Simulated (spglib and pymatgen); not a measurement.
Simulated powder pattern, Co Kα, λ = 1.79026 Å (kinematic, ideal powder, no thermal factors, no anomalous dispersion; the 14 strongest lines at most, above 1 %, up to 2θ = 90°):

```tsv
2θ (°)	I/Imax (%)
29.67	12
29.69	100
39.61	38
44.62	8.8
45.22	40
52.66	33
55.02	19
55.04	27
61.66	9.4
73.89	19
79.63	19
79.68	13
83.50	6.7
89.12	13
```

**Question.** Pick the candidate that matches the pattern.
A. GdAl7Au3, R-3c, hexagonal axes (No. 167), a = b = 8.0654 Å, c = 20.9785 Å, α = β = 90.00°, γ = 120.00°
B. GdEr4Al15, R-3m, hexagonal axes (No. 166), a = b = 6.1020 Å, c = 35.7123 Å, α = β = 90.00°, γ = 120.00°
C. TbAl7Au3, R-3c, hexagonal axes (No. 167), a = b = 8.1087 Å, c = 21.1563 Å, α = β = 90.00°, γ = 120.00°

**Answer.** A, GdAl7Au3, R-3c, hexagonal axes (No. 167), a = b = 8.0654 Å, c = 20.9785 Å, α = β = 90.00°, γ = 120.00°

Other candidates: GdEr4Al15, DFT-relaxed, Materials Project mp-1190803; TbAl7Au3, DFT-relaxed, Materials Project mp-11033.

Coordinates from mp-22711 of the Materials Project (computed, not measured). Worked out with spglib and pymatgen to 0.01 Å.
